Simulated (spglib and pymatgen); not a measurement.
Data:

```
YMnSi
1.0
    3.89978     0.00000     0.00000
    0.00000     3.89978     0.00000
    0.00000     0.00000     7.29856
Y Mn Si
2 2 2
Direct
  0.50000   0.00000   0.66492
  0.00000   0.50000   0.33508
  0.00000   0.00000   0.00000
  0.50000   0.50000   0.00000
  0.00000   0.50000   0.79691
  0.50000   0.00000   0.20309
```

Problem. Find the space group, the conventional cell and the occupied Wyckoff positions.

Solution. Tetragonal, point group 4/mmm, Pearson symbol tP6; the primitive cell holds 6 atoms. Sites, in one of the equivalent choices of origin:

Space group P4/nmm, origin choice 1 (No. 129); a = b = 3.8998 Å, c = 7.2986 Å, α = β = γ = 90.00°

```csv
atom,site,symmetry,x,y,z
Y,2c,4mm,0.0000,0.5000,0.3351
Mn,2a,-4m2,0.0000,0.0000,0.0000
Si,2c,4mm,0.5000,0.0000,0.2031
```

Coordinates from mp-21249 of the Materials Project (computed, not measured). By spglib and pymatgen, symprec 0.01 Å.
